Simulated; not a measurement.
**Ga2O2 monolayer in a perpendicular field**

What dipole does a perpendicular field induce in the Ga2O2 monolayer, and does the gap follow? A positive field points along +c.

Main program and level: unnamed code; plane-wave DFT, PBE-D3(BJ), built-in PAW (set soft_1); PAW set soft_1.

Report form: the programs' logs are mostly left out.

### 1. The starting structure

The cell holds 4 atoms: 2 O and 2 Ga. Its edges and angles: a = 2.980 Å, b = 2.980 Å, c = 39.200 Å, α = 90.0°, β = 90.0°, γ = 120.0°. Vacuum lies along c.

### 2. Relaxation

The starting cell is a guess, so the in-plane lattice and the atoms are relaxed first, with the slab cut off from its images along the normal.

The input, input.yaml:

```yaml
crystal:
  lattice:
    - [2.9796, 0.0, 0.0]
    - [-1.4898, 2.5804092931, 0.0]
    - [0.0, 0.0, 39.1998328572]
  atoms:
    - { symbol: O, position: [0.3333333333, 0.6666666667, 0.4477059906] }
    - { symbol: Ga, position: [0.0, 0.0, 0.4688774183] }
    - { symbol: Ga, position: [0.0, 0.0, 0.5311225817] }
    - { symbol: O, position: [0.3333333333, 0.6666666667, 0.5522940094] }
  periodic: [true, true, false]
kpoints:
  mp_grid: { grid: [12, 12, 1] }
hamiltonian:
  xc: pbe
  dispersion: d3bj
  pseudopotentials: { kind: paw, paw: { folder: soft_1 } }
scf:
  occupations: { method: fermi_dirac, width: 0.05 }
  convergence: { dr2_threshold: 1.0e-09 }
relax:
  f_tol: 0.004
  max_steps: 90
  cell: {}
output:
  write_potential: true
  write_density: true
  volumetric_format: npy
```

Launch:

```
> dft run input.yaml --threads 2 --pin off --max-ram 3072MiB --backend cpu --events-out ev --progress --plain --runs-dir out
```

The job ended after 61 s (2 threads of Arm Neoverse V1, shared host; peak memory 0.54 GiB).

Relaxation path:

```csv
step,energy less that of the first step (eV),largest force component (eV/Å),volume (Å³)
1,0.0000,0.7348,301.39
2,-0.1268,0.0455,317.57
3,-0.1308,0.0149,321.50
4,-0.1307,0.0009,321.93
5*,-0.1410,0.0008,321.93
6,-0.1409,0.0011,322.69
7*,-0.1411,0.0011,322.69
```

Relaxation steps marked * repeat the geometry before them on a plane-wave basis chosen anew for their cell, so energy and pressure can jump there.

Forces are held to the 12 operations that the run works with; a distortion that breaks them can't arise in this run.

| cell as run | before | after | change |
| --- | --- | --- | --- |
| a (Å) | 2.980 | 3.083 | +3.5 % |
| b (Å) | 2.980 | 3.083 | +3.5 % |

The atoms that moved most (Å, along periodic axes as changes of fractional coordinates times the final cell, across vacuum about the mean position):

| atom | dx | dy | dz | length |
| --- | --- | --- | --- | --- |
| O4 | 0.000 | 0.000 | -0.065 | 0.065 |
| O1 | 0.000 | 0.000 | 0.065 | 0.065 |
| Ga3 | 0.000 | 0.000 | 0.026 | 0.026 |
| Ga2 | 0.000 | 0.000 | -0.026 | 0.026 |

Final coordinates:

```xyz
4
Lattice="3.0831 0.0000 0.0000 -1.5415 2.6700 0.0000 0.0000 0.0000 39.1998" Properties=species:S:1:pos:R:3
O     0.0000    1.7800   17.6146
Ga    0.0000    0.0000   18.3539
Ga    0.0000    0.0000   20.8459
O     0.0000    1.7800   21.5853
```

The lattice constant a goes from 2.980 to 3.083 Å.

### 3. Atoms held, field 0

A sawtooth potential applies the field, turning back in the middle of the vacuum. With the dipole correction the typed value is the field outside the slab. The induced dipole is small, so the SCF threshold is tight.

The cell differs from the one that the last finished run ended in (c 39.200 → 21.971 Å).

The input, input.yaml:

```yaml
crystal:
  lattice:
    - [3.0830696564, 0.0, 0.0]
    - [-1.5415348282, 2.6700166441, 0.0]
    - [0.0, 0.0, 21.9706985889]
  atoms:
    - { symbol: O, position: [0.3333333333, 0.6666666667, 0.4096364967] }
    - { symbol: Ga, position: [0.0, 0.0, 0.4432871526] }
    - { symbol: Ga, position: [0.0, 0.0, 0.5567128474] }
    - { symbol: O, position: [0.3333333333, 0.6666666667, 0.5903635033] }
kpoints:
  mp_grid: { grid: [18, 18, 1] }
  band_path:
    path: [[0, 0, 0], [0.5, 0, 0], [0.33333333, 0.33333333, 0], [0, 0, 0]]
    npoints: 16
hamiltonian:
  xc: pbe
  dispersion: d3bj
  pseudopotentials: { kind: paw, paw: { folder: soft_1 } }
scf:
  occupations: { method: fermi_dirac, width: 0.02585 }
  convergence: { dr2_threshold: 1.0e-10 }
efield:
  axis: 3
  dipole_correction: true
  ramp_position: 0.97
  ramp_width: 0.06
  amplitude: 0
output:
  dos: { projected: true, e_range: [-6, 5] }
  write_potential: true
  write_density: true
  volumetric_format: npy
  elf: true
```

The job ended after 17 s (2 threads; peak memory 0.47 GiB).

Numbers from this step:

- gap on the k-mesh: 1.699 eV
- dipole along the normal: 4.69e-7 e·Å
- gap along the path: 1.699 eV
- smallest direct gap along the path: 2.272 eV
- ionisation energy, upper face: 6.991 eV
- electron affinity, upper face: 5.292 eV
- gap, the smaller of path and mesh: 1.699 eV

Running mean over a fixed 2.8 Å (it still follows the layers) of the planar mean; the ramp of the sawtooth is left out. Table of electron's electrostatic potential energy less the Fermi level by z:

z (Å), electron's electrostatic potential energy less the Fermi level (eV) and a bar from the least value:
```
      3.0       6.09 ##############################
      3.5       6.09 ##############################
      4.0       6.09 ##############################
      4.5       6.09 ##############################
      5.0       6.09 ##############################
      5.5       6.09 ##############################
      6.0       6.08 ##############################
      6.5       6.03 ##############################
      7.0       5.76 #############################
      7.5       4.22 #######################
      8.0       1.75 ##############
      8.5       0.55 #########
      9.0      -0.64 #####
      9.5      -1.64 #
     10.0      -1.86 
     10.5      -0.97 ###
     11.0       0.08 #######
     11.5      -1.06 ###
     12.0      -1.88 
     12.5      -1.60 #
     13.0      -0.56 #####
     13.5       0.61 #########
     14.0       1.87 ##############
     14.5       4.36 #######################
     15.0       5.79 #############################
     15.5       6.04 ##############################
     16.0       6.08 ##############################
     16.5       6.09 ##############################
     17.0       6.09 ##############################
     17.5       6.09 ##############################
     18.0       6.09 ##############################
     18.5       6.09 ##############################
     19.0       6.09 ##############################
```

The density of states has structure finer than the step of the table below, so its rows give means over 0.2 eV, whole bins alone (the curve runs from -6 to 2.79 eV). Peaks (eV: height): -4.57: 6.50, -3.93: 5.71, -3.85: 7.06, -3.60: 11.4, -3.38: 6.93, -3.13: 7.04, -0.93: 13.6.

The density of states by energy, zero at the Fermi level of the run, which the smearing sets inside the gap; means over each step:

energy (eV), density of states (states/eV a cell) and a bar:
```
     -5.8        0.6 ###
     -5.6        0.7 ###
     -5.4        1.0 ####
     -5.2        1.1 #####
     -5.0        1.2 #####
     -4.8        1.4 ######
     -4.6        4.6 ###################
     -4.4        2.7 ###########
     -4.2        2.7 ###########
     -4.0        3.6 ###############
     -3.8        4.8 ####################
     -3.6        5.1 #####################
     -3.4        3.6 ###############
     -3.2        5.2 #####################
     -3.0        4.2 #################
     -2.8        0.5 ##
     -2.6        0.0 
     -2.4        0.0 
     -2.2        0.0 
     -2.0        0.0 
     -1.8        0.0 
     -1.6        0.0 
     -1.4        0.3 #
     -1.2        1.6 ######
     -1.0        7.3 ##############################
     -0.8        0.0 
     -0.6        0.0 
     -0.4        0.0 
     -0.2        0.0 
      0.0        0.0 
      0.2        0.0 
      0.4        0.0 
      0.6        0.0 
      0.8        0.0 
      1.0        0.1 #
      1.2        0.1 #
      1.4        0.2 #
      1.6        0.2 #
      1.8        0.2 #
      2.0        0.4 ##
      2.2        0.8 ###
      2.4        0.9 ####
      2.6        1.0 ####
```

Projected DOS per atom over height of the atomic layer and energy from the Fermi level. Layers: O Ga Ga O from below.

Values in states/eV, 22 rows by 4 columns, each cell a mean:
```
0.17 0.33 0.33 0.17
0.13 0.24 0.24 0.13
0.04 0.06 0.06 0.04
0.03 0.05 0.05 0.03
0.02 0.04 0.04 0.02
0.00 0.00 0.00 0.00
0.00 0.00 0.00 0.00
0.00 0.00 0.00 0.00
0.00 0.00 0.00 0.00
1.21 1.04 1.04 1.21
0.14 0.05 0.05 0.14
0.00 0.00 0.00 0.00
0.00 0.00 0.00 0.00
0.02 0.00 0.00 0.02
1.70 0.12 0.12 1.70
1.91 0.24 0.24 1.91
2.01 0.39 0.39 2.01
1.07 0.31 0.31 1.07
1.20 0.45 0.45 1.20
0.46 0.16 0.16 0.46
0.33 0.13 0.13 0.33
0.21 0.09 0.09 0.21
```
Columns: height of the atomic layer (Å) from 9 to 13.0 (not evenly spaced); rows upwards: energy from the Fermi level (eV) from -5.96 to 2.77.

Electronic bands along the path, in eV, zero at the Fermi level of the run, which the smearing sets inside the gap:

| point | band 16 | band 17 | band 18 | band 19 | band 20 | band 21 | band 22 | band 23 |
| --- | --- | --- | --- | --- | --- | --- | --- | --- |
| Γ | -2.84 | -2.80 | -2.80 | -1.47 | 0.80 | 3.72 | 5.82 | 5.87 |
| halfway | -3.55 | -3.41 | -3.33 | -0.99 | 2.97 | 4.53 | 6.27 | 6.80 |
| M | -3.94 | -3.81 | -3.13 | -1.18 | 2.01 | 4.70 | 5.82 | 7.52 |
| halfway | -4.63 | -3.65 | -3.03 | -1.04 | 2.50 | 5.36 | 6.22 | 6.33 |
| K | -5.49 | -3.40 | -2.96 | -0.90 | 2.84 | 4.81 | 5.83 | 7.07 |
| halfway | -3.88 | -3.78 | -3.41 | -0.93 | 3.51 | 4.78 | 5.99 | 7.14 |
| Γ | -2.84 | -2.80 | -2.80 | -1.47 | 0.80 | 3.72 | 5.82 | 5.87 |

Electrostatic potential energy in the ca plane at fractional y = 0.667, with atoms of O within 0.2 Å of it. With pseudopotentials it is smooth inside the atoms' cores, unlike the true potential.

Ten even steps from '0' (-36 eV) to '9' (4 eV), each cell a mean:
```
99999999999999999999986567887656789999999999
99999999999999999999986567887656789999999999
99999999999999999999987678888767889999999999
99999999999999999999734788998886358999999999
99999999999999999998200489999971006999999999
99999999999999999998100489999971005999999999
99999999999999999999623788998885248999999999
99999999999999999999987778888777789999999999
```
Columns run along c (16.0 Å, from fractional 0.06 to 0.79 of the cell; values clipped at the 3rd and 97th percentile), rows up along a (3.1 Å). Atoms in or near the plane, at fractional coordinates: O at (0.41, 0.33), O at (0.59, 0.33).

ELF in the ca plane at fractional y = 0.667, with atoms of O within 0.2 Å of it. It is the smooth field of the valence electrons, not physical close to the nuclei.

Values, 5 rows by 16 columns, each cell a mean:
```
0.00 0.00 0.00 0.00 0.00 0.00 0.01 0.10 0.19 0.43 0.36 0.17 0.08 0.01 0.00 0.00
0.00 0.00 0.00 0.00 0.00 0.00 0.09 0.38 0.28 0.32 0.28 0.33 0.33 0.06 0.00 0.00
0.00 0.00 0.00 0.00 0.00 0.02 0.36 0.76 0.62 0.11 0.17 0.68 0.76 0.25 0.01 0.00
0.00 0.00 0.00 0.00 0.00 0.03 0.42 0.74 0.64 0.10 0.17 0.66 0.79 0.29 0.01 0.00
0.00 0.00 0.00 0.00 0.00 0.01 0.19 0.60 0.42 0.24 0.22 0.50 0.54 0.12 0.00 0.00
```
Columns run along c (16.0 Å, from fractional 0.06 to 0.79 of the cell), rows up along a (3.1 Å). Atoms in or near the plane, at fractional coordinates: O at (0.41, 0.33), O at (0.59, 0.33).

Valence density in the ca plane at fractional y = 0.667, with atoms of O within 0.2 Å of it. It is the smooth field of the valence electrons, not physical close to the nuclei.

Values in e/Å³, 5 rows by 16 columns, each cell a mean:
```
0.0 0.0 0.0 0.0 0.0 0.0 0.0 0.1 0.3 0.2 0.2 0.3 0.1 0.0 0.0 0.0
0.0 0.0 0.0 0.0 0.0 0.0 0.0 0.3 0.4 0.2 0.2 0.4 0.2 0.0 0.0 0.0
0.0 0.0 0.0 0.0 0.0 0.0 0.1 2.3 1.6 0.1 0.1 2.4 1.4 0.0 0.0 0.0
0.0 0.0 0.0 0.0 0.0 0.0 0.1 3.4 2.3 0.1 0.1 3.5 2.2 0.0 0.0 0.0
0.0 0.0 0.0 0.0 0.0 0.0 0.0 0.6 0.6 0.1 0.2 0.7 0.4 0.0 0.0 0.0
```
Columns run along c (16.0 Å, from fractional 0.06 to 0.79 of the cell), rows up along a (3.1 Å). Atoms in or near the plane, at fractional coordinates: O at (0.41, 0.33), O at (0.59, 0.33).

The gap is 1.70 eV, with the valence edge 6.99 eV and the conduction edge 5.29 eV under the upper vacuum level.

### 4. Single point, field 0.1 V/Å

input.yaml, as its differences from that of step 3:

```diff
@@ -25,7 +25,6 @@
   dipole_correction: true
-  ramp_position: 0.97
-  ramp_width: 0.06
-  amplitude: 0
+  ramp_position: 0.9254
+  ramp_width: 0.1493
+  amplitude: 0.1
 output:
-  dos: { projected: true, e_range: [-6, 5] }
   write_potential: true
@@ -33,2 +32 @@
   volumetric_format: npy
-  elf: true
```

It took 19 s on 2 threads; peak memory 0.44 GiB.

The dipole is 0.0223 e·Å, and the gap 1.699 eV.

### 5. Single point, field -0.1 V/Å

input.yaml, as its differences from that of step 4:

```diff
@@ -27,3 +27,3 @@
   ramp_width: 0.1493
-  amplitude: 0.1
+  amplitude: -0.1
 output:
```

Run time: 18 s. Hardware: 2 threads; peak memory 0.44 GiB.

The dipole is -0.0223 e·Å, and the gap 1.699 eV.

### 6. Response, atoms held

This step: plane-wave DFT, PBE-D3(BJ), built-in PAW (set soft_1); response to a field along the normal, atoms held; PAW set soft_1.

The dipoles give the slope, and the difference of two potentials shows where the field is screened.

This step gave:

```
equivalent conductor thickness p/(ε₀AE) : 4.912 Å
distance between the outer atoms        : 3.971 Å
```

Dipole of the cell against applied field:

```csv
applied field (V/Å),dipole of the cell (e·Å)
-0.1000,-0.0223
0.0000,4.7e-7
0.1000,0.0223
```

Local field over the applied field, running mean. From the potentials at -0.1 and 0.1 V/Å; running mean over 2.5 Å. Local field over applied field against z:

z (Å), local field over applied field and a bar from the least value:
```
      4.5      1.000 ##############################
      5.0      0.999 ##############################
      5.5      0.997 ##############################
      6.0      0.990 ##############################
      6.5      0.967 #############################
      7.0      0.908 ###########################
      7.5      0.790 #######################
      8.0      0.638 ##################
      8.5      0.466 ############
      9.0      0.318 #######
      9.5      0.199 ###
     10.0      0.128 #
     10.5      0.106 
     11.0      0.114 
     11.5      0.106 
     12.0      0.130 #
     12.5      0.205 ###
     13.0      0.325 #######
     13.5      0.476 ############
     14.0      0.647 ##################
     14.5      0.799 #######################
     15.0      0.913 ###########################
     15.5      0.969 #############################
     16.0      0.990 ##############################
     16.5      0.997 ##############################
     17.0      0.999 ##############################
     17.5      1.000 ##############################
```

Electrons, planar mean, per unit field. Table of induced electron density by z:

```csv
z (Å),induced electron density (e/Å³ per V/Å)
4.10,2.9e-7
4.54,1.0e-6
4.83,2.1e-6
5.27,6.5e-6
5.57,1.4e-5
6.01,4.2e-5
6.30,8.6e-5
6.74,2.4e-4
7.03,4.6e-4
7.47,0.00117
7.76,0.00204
8.20,0.00361
8.50,0.00333
8.93,0.00109
9.37,0.00143
9.67,-8.5e-4
10.11,-1.1e-4
10.40,0.00117
10.84,5.9e-4
11.13,-5.9e-4
11.57,-0.00117
11.86,1.1e-4
12.30,8.5e-4
12.60,-0.00143
13.04,-0.00109
13.48,-0.00333
13.77,-0.00361
14.21,-0.00204
14.50,-0.00117
14.94,-4.6e-4
15.23,-2.4e-4
15.67,-8.6e-5
15.97,-4.2e-5
16.40,-1.4e-5
16.70,-6.5e-6
17.14,-2.1e-6
17.43,-1.0e-6
17.87,-2.9e-7
```

The smaller of the gaps on the path and on the k-mesh, counted as 0 under 0.03 eV. The gap stays at 1.70 eV for applied field from -0.1 to 0.1 V/Å.

By hand: between -0.1 and 0.1 V/Å the dipole changes by 0.04469 e·Å, a slope of 0.2235 e·Å²/V. A perfect conductor of thickness t has p = ε₀AEt, so t = 180.95 × 0.2235 / 8.232 = 4.91 Å (e/ε₀ = 180.95 V·Å, A in Å²).

The induced dipole is that of a conductor 4.91 Å thick.

### 7. Outcome

| Property | Result |
| --- | --- |
| gap without field | 1.70 eV |
| ionisation energy, upper face | 6.99 eV |
| electron affinity, upper face | 5.29 eV |
| equivalent conductor thickness, atoms held | 4.91 Å |

**Reading.** The induced dipole equals that of a perfect conductor 4.91 Å thick, while the outer atoms lie 3.97 Å apart; an out-of-plane ε follows only once a thickness t is chosen, by 1 − 1/ε = 4.91 Å / t. The gap stays within 0.01 eV of 1.70 eV over the fields run, up to 0.1 V/Å in size. Semilocal functionals give gaps that are too small, and excitons are not included. Spin-orbit coupling is left out.

[Logs are printed without paths, hosts, clocks, repeated set-up lines and the standing remarks that a program may print on its own settings, such as how far it seeks lower states.]

[Hosts, paths, dates, database ids (printed as entryN), source tags and the programs' standing remarks are cut or masked in the printed files.]

[Maps of the electrostatic potential energy from the program leave out the sawtooth potential of an applied field or a dipole correction, so their vacuum need not be flat; planar profiles and work functions include it.]

[The density of states shown here was stored with 400 of the rows of the run's finer table, so its peaks can read low, often by over a quarter, or be missed, and its means over a window can be off by a tenth or more.]
